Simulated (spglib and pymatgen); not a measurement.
Film: HfPRu, P-62m (No. 189), a = b = 6.3982 Å, c = 3.7675 Å, α = β = 90.00°, γ = 120.00°.

Substrate: CaF2, Fm-3m (No. 225), a = b = c = 5.5160 Å, α = β = γ = 90.00°; face (001).

Problem. Find a small coincidence cell for low-index faces of HfPRu on CaF2 (001), and its misfit.

Solution. This is not unique; one that fits is lattice matching after Zur and McGill, cells up to 250 Å², about 3 % in length and 1 % in angle, strain as put on the film; geometry alone, chemistry at the interface ignored.

```json
[
 {"film face": "(001)", "film meshes": "5", "substrate meshes": "12", "area (Å²)": "182.6", "side 1 (Å)": "11.03", "side 2 (Å)": "17.44", "angle (°)": "71.6", "strain 1 (%)": "-0.5", "strain 2 (%)": "+3.0"},
 {"film face": "(100)", "film meshes": "none", "substrate meshes": "–", "area (Å²)": "–", "side 1 (Å)": "–", "side 2 (Å)": "–", "angle (°)": "–", "strain 1 (%)": "–", "strain 2 (%)": "–"},
 {"film face": "(110)", "film meshes": "3", "substrate meshes": "8", "area (Å²)": "121.7", "side 1 (Å)": "11.03", "side 2 (Å)": "11.03", "angle (°)": "90.0", "strain 1 (%)": "-0.5", "strain 2 (%)": "-2.4"},
 {"film face": "(101)", "film meshes": "none", "substrate meshes": "–", "area (Å²)": "–", "side 1 (Å)": "–", "side 2 (Å)": "–", "angle (°)": "–", "strain 1 (%)": "–", "strain 2 (%)": "–"}
]
```

CaF2: Structure: Materials Project mp-2741, relaxed with DFT.

Coordinates from mp-15963 of the Materials Project (computed, not measured). (spglib and pymatgen; tolerance 0.01 Å.)
